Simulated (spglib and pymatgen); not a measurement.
```cif
data_B4Co8Er4Fe8
_chemical_formula_sum 'Er4 Fe8 Co8 B4'
_space_group_name_H-M_alt 'Cmm2'
_space_group_IT_number 35
_space_group_name_Hall 'C 2 -2'
_cell_length_a 5.04176
_cell_length_b 8.59300
_cell_length_c 6.93963
_cell_angle_alpha 90.000
_cell_angle_beta 90.000
_cell_angle_gamma 90.000
loop_
_space_group_symop_operation_xyz
  'x, y, z'
  '-x, -y, z'
  '-x, y, z'
  'x, -y, z'
  'x+1/2, y+1/2, z'
  '-x+1/2, -y+1/2, z'
  '-x+1/2, y+1/2, z'
  'x+1/2, -y+1/2, z'
loop_
_atom_site_label
_atom_site_type_symbol
_atom_site_symmetry_multiplicity
_atom_site_Wyckoff_symbol
_atom_site_fract_x
_atom_site_fract_y
_atom_site_fract_z
_atom_site_occupancy
Er1 Er 2 b 0.00000 0.50000 0.99780 1
Er2 Er 2 b 0.00000 0.50000 0.50420 1
Fe1 Fe 2 a 0.00000 0.00000 0.71720 1
Fe2 Fe 4 c 0.25000 0.25000 0.28420 1
Fe3 Fe 2 a 0.00000 0.00000 0.28630 1
Co1 Co 4 e 0.00000 0.16350 0.99990 1
Co2 Co 4 c 0.25000 0.25000 0.71110 1
B1 B 4 e 0.00000 0.16930 0.50210 1
```

Problem. List the strongest reflections for Cu Kα radiation (λ = 1.54184 Å).

Solution. Simulated powder pattern, Cu Kα, λ = 1.54184 Å (kinematic, ideal powder, no thermal factors, no anomalous dispersion; the 30 strongest lines at most, above 1 %, up to 2θ = 90°):

| 2θ (°) | I/Imax (%) | hkl |
|---|---|---|
| 20.42 | 20 | (110) |
| 20.67 | 9.9 | (020) |
| 25.67 | 7.2 | (002) |
| 33.03 | 95 | (112) |
| 33.19 | 49 | (022) |
| 35.61 | 18 | (200) |
| 36.06 | 35 | (130) |
| 38.40 | 8.2 | (131) |
| 38.93 | 12 | (003) |
| 41.53 | 73 | (220) |
| 42.06 | 34 | (040) |
| 44.42 | 52 | (202) |
| 44.79 | 100 | (132) |
| 52.76 | 22 | (004) |
| 62.33 | 15 | (312) |
| 62.83 | 15 | (242) |
| 63.12 | 16 | (152) |
| 64.26 | 6.5 | (330) |
| 65.29 | 7.8 | (204) |
| 65.58 | 15 | (134) |
| 69.29 | 19 | (224) |
| 69.66 | 8.9 | (044) |
| 70.39 | 25 | (332) |
| 71.23 | 12 | (062) |
| 75.41 | 10 | (400) |
| 76.50 | 19 | (260) |
| 84.91 | 6.9 | (422) |
| 85.53 | 6.8 | (352) |
| 86.23 | 6.0 | (172) |
| 87.74 | 7.0 | (334) |

The structure is the DFT-relaxed one (GGA, GGA+U or r2SCAN) of Materials Project entry mp-1225877. Analysis: spglib and pymatgen, 0.01 Å.
